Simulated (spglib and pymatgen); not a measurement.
**Ta2CrO6: a form to analyse**

This cell was written in a non-standard basis with a shifted origin.

```xyz
18
Lattice="-5.8906 2.7704 -1.3338 3.8005 9.9216 3.8241 -5.2347 -6.1936 -6.2982" Properties=species:S:1:pos:R:3 pbc="T T T"
Cr    -5.8748     0.7502    -4.1274
Cr    -3.9746     5.7110    -2.2154
O     -5.1458     2.5547    -3.5989
O     -2.6773     6.0382    -0.7065
O     -0.1716     6.9960     0.2099
O     -2.5429    10.6196     1.6574
O     -7.6222     1.5720    -4.5231
O     -6.6038    -1.0543    -4.6560
O     -5.0115     7.1361    -1.2350
O     -4.8711     4.3211    -1.1432
O     -3.8377     1.6557    -1.2503
O     -1.6439     3.3729    -0.8135
O     -1.5035     0.5579    -0.7217
O     -4.1274    -0.0716    -3.7318
Ta    -2.8036     0.2121    -2.2572
Ta    -5.6116     2.5211    -1.6116
Ta    -0.9034     5.1729    -0.3451
Ta    -3.7114     7.4819     0.3004
```

**Question.** Reduce this cell to its standard setting and name the space group.

**Answer.** Tetragonal, point group 4/mmm, Pearson symbol tP18; the primitive cell holds 18 atoms. Sites, in one of the equivalent choices of origin:

Space group P4₂/mnm (No. 136); a = b = 4.6986 Å, c = 9.1297 Å, α = β = γ = 90.00°

| atom | site | symmetry | x | y | z |
|---|---|---|---|---|---|
| Ta | 4e | 2.mm | 0.0000 | 0.0000 | 0.1618 |
| Cr | 2b | m.mm | 0.0000 | 0.0000 | 0.5000 |
| O | 4g | m.2m | 0.2966 | 0.2966 | 0.5000 |
| O | 8j | ..m | 0.3019 | 0.3019 | 0.1673 |

Structure: Materials Project mp-21512, relaxed with DFT. Worked out with spglib and pymatgen to 0.01 Å.
